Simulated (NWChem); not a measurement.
```tsv
	SMILES	formula	geometry optimised at
A	[O+]#[C-]->[Cu][I]	CCuIO	PBE0/def2-SVP
B	[SiH3][In]([F])[F]	InSiH3F2	PBE0/def2-SVP
C	I[TeH]	HTeI	PBE-D3(BJ)/def2-SVP
D	[SH][Pb][Br]	PbHSBr, singlet	PBE0/def2-SVP
```

**Question.** Rank by vertical ionisation energy (ΔSCF), lowest first, as NWChem gives it at B3LYP/def2-SVPD; def2 core potentials past Kr. Flexible species stand in one conformer each, which need not be the lowest.

**Answer.** C (8.53 eV), A (9.11 eV), D (9.33 eV), B (11.05 eV)
